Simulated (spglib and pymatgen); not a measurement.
```yaml
crystal:
  lattice:
    - [7.01561, 0.00000, 0.00000]
    - [0.00000, 4.38833, 0.00000]
    - [0.00000, 0.00000, 7.18198]
  atoms:
    - { symbol: Sm, position: [0.02658, 0.25000, 0.19309] }
    - { symbol: Sm, position: [0.97342, 0.75000, 0.80691] }
    - { symbol: Sm, position: [0.47342, 0.75000, 0.69309] }
    - { symbol: Sm, position: [0.52658, 0.25000, 0.30691] }
    - { symbol: Ga, position: [0.17433, 0.25000, 0.58414] }
    - { symbol: Ga, position: [0.82567, 0.75000, 0.41586] }
    - { symbol: Ga, position: [0.32567, 0.75000, 0.08414] }
    - { symbol: Ga, position: [0.67433, 0.25000, 0.91586] }
    - { symbol: Ni, position: [0.80224, 0.25000, 0.59016] }
    - { symbol: Ni, position: [0.19776, 0.75000, 0.40984] }
    - { symbol: Ni, position: [0.69776, 0.75000, 0.09016] }
    - { symbol: Ni, position: [0.30224, 0.25000, 0.90984] }
```

Task: Convert this structure to an XYZ file.

Result: 
```xyz
12
Lattice="7.0156 0.0000 0.0000 0.0000 4.3883 0.0000 0.0000 0.0000 7.1820" Properties=species:S:1:pos:R:3 pbc="T T T"
Sm     0.1865     1.0971     1.3868
Sm     6.8291     3.2912     5.7952
Sm     3.3213     3.2912     4.9778
Sm     3.6943     1.0971     2.2042
Ga     1.2230     1.0971     4.1953
Ga     5.7926     3.2912     2.9867
Ga     2.2848     3.2912     0.6043
Ga     4.7308     1.0971     6.5777
Ni     5.6282     1.0971     4.2385
Ni     1.3874     3.2912     2.9435
Ni     4.8952     3.2912     0.6475
Ni     2.1204     1.0971     6.5345
```

Structure: Materials Project mp-1103079, relaxed with DFT. (spglib and pymatgen; tolerance 0.01 Å.)
